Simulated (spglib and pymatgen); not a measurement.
AlAg(PSe₃)₂ in C2

```cif
data_Ag2Al2P4Se12
_chemical_formula_sum 'Al2 Ag2 P4 Se12'
_space_group_name_H-M_alt 'C2'
_space_group_IT_number 5
_space_group_name_Hall 'C 2y'
_cell_length_a 6.42742
_cell_length_b 11.14064
_cell_length_c 7.38618
_cell_angle_alpha 90.000
_cell_angle_beta 106.213
_cell_angle_gamma 90.000
loop_
_atom_site_label
_atom_site_type_symbol
_atom_site_symmetry_multiplicity
_atom_site_Wyckoff_symbol
_atom_site_fract_x
_atom_site_fract_y
_atom_site_fract_z
_atom_site_occupancy
Al1 Al 2 a 0.00000 0.33294 0.00000 1
Ag1 Ag 2 a 0.00000 0.66702 0.00000 1
P1 P 4 c 0.05064 0.99988 0.15853 1
Se1 Se 4 c 0.22288 0.34369 0.75627 1
Se2 Se 4 c 0.21362 0.17743 0.24426 1
Se3 Se 4 c 0.24431 0.47903 0.24289 1
```

Question: Do the factor-group analysis of the Γ-point phonons.

Answer: Point group 2, 10 atoms in the primitive cell, 30 modes. Γ = 14A + 16B. Acoustic: A + 2B. IR active: 13A + 14B. Raman active: 13A + 14B. Silent: none. (Labels as in phonopy's character tables, standard setting.)

Coordinates from mp-1228964 of the Materials Project (computed, not measured). By spglib and pymatgen, symprec 0.01 Å.
